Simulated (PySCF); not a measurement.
These are PBE0-D3(BJ)/def2-TZVP // PBE0-D3(BJ)/def2-SVP (PySCF 2.14.0) values and carry that method's errors. Gas-phase values, no solvent. One relaxed conformer stands for a flexible species; it need not be the lowest. Excitations are Tamm–Dancoff values on a coarser integration grid. The basis has no diffuse functions, so Rydberg states are missing or too high.

Reference species (SMILES): `C[N]([Ga]([N](C)C)[I])C` (C–N–Ga–I torsion -16°, I–Ga–N–C torsion 161°) (neutral, multiplicity 1).

```
Quantity               Result
-------------------  --------
S1 excitation (TDA)   4.33 eV
LUMO                 -0.50 eV
T1 excitation (TDA)   4.01 eV
```

Changed species: `[I][Ga]([I])[I]` (3 of 3 N(CH3)2 replaced by I; the reference has 1 of 3 N(CH3)2 replaced by I).

Question: What does the change do to the S1 excitation (TDA), LUMO and T1 excitation (TDA)?

Answer: the S1 excitation (TDA) falls by 0.25 eV, to 4.08 eV; the LUMO falls by 2.05 eV, to -2.55 eV; the T1 excitation (TDA) falls by 0.27 eV, to 3.74 eV.
